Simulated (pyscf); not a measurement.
A first-order saddle from PySCF, ωB97X-D3(BJ)/def2-SVP:

```xyz
10

Sn    -0.2027     0.8776    -0.7461
Sn    -0.1401    -1.2638     1.3762
H      1.1382    -0.1641    -1.1139
H     -1.3351     0.6888    -1.9868
H      0.4398     2.3839    -0.3268
H      1.4660    -0.9195     1.8279
H     -0.1983    -2.5369     0.2457
H     -1.1156    -1.5879     2.7324
Br    -2.5098     1.6771     0.9070
H     -1.1841     0.2986     0.8880
```

Surface: singlet, charge 0. Lowest wavenumbers (cm⁻¹): 926i, 96, 106, 132, 161.

**Question.** Which two sides does it connect, and which bonds change?

**Answer.** H₃Sn–SnH₃ + hydrogen bromide (HBr) ⇌ Br–SnH₃ + SnH₄, a four-centre exchange read from left to right: Sn–Sn, Br–H broken and Br–Sn, H–Sn formed. At ωB97M-D3(BJ)/def2-TZVP it lies +36.7 kcal/mol from the left side and +46.9 kcal/mol from the right (each side as separated species at their lowest minima found). At the saddle there is also a short H–Sn contact that neither side keeps. The same reactants have a lower exit, to Br–SnH₂–SnH₃ + H₂ (barrier +28.6 kcal/mol at ωB97M-D3(BJ)/def2-TZVP, against +36.7 kcal/mol here). This is the saddle that the search found; another between the same sides may lie lower. Elements up to Kr have no core potential and no relativistic terms here. Elements past Kr carry the def2 core potentials, without spin-orbit coupling.
